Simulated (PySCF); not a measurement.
Gas-phase reaction: 3 SnH₃F ⇌ 2 SnH₄ + SnHF₃

Method: PySCF energies plus ideal-gas RRHO corrections (1 bar). † marks an energy on the PBE0/def2-TZVP geometry and frequencies. MP2 and CCSD(T) freeze the core. All species are closed-shell singlets. B3LYP is the form with VWN-RPA correlation. Sn: scalar-relativistic def2 core potential, no spin-orbit coupling. SnH₃F, SnHF₃: computed as isolated molecules; such fragments, hydroxides, amides, oligomers or adducts are transient or little studied in the gas. MP2 isn't extrapolated to the basis-set limit. CCSD(T) isn't extrapolated to the basis-set limit.

```csv
level,"ΔH°(298 K), kJ"
B3LYP/def2-TZVP†,1
CCSD(T)/def2-TZVPP†,?
M06-2X/def2-TZVP†,?
MP2/def2-TZVPP†,-9
r2SCAN/def2-TZVP†,-6
LDA/def2-TZVP†,?
ωB97M-V/def2-TZVP†,-4
```

What belongs in the gaps?


- CCSD(T)/def2-TZVPP†, ΔH°(298 K), kJ: -9
- M06-2X/def2-TZVP†, ΔH°(298 K), kJ: 8
- LDA/def2-TZVP†, ΔH°(298 K), kJ: -12
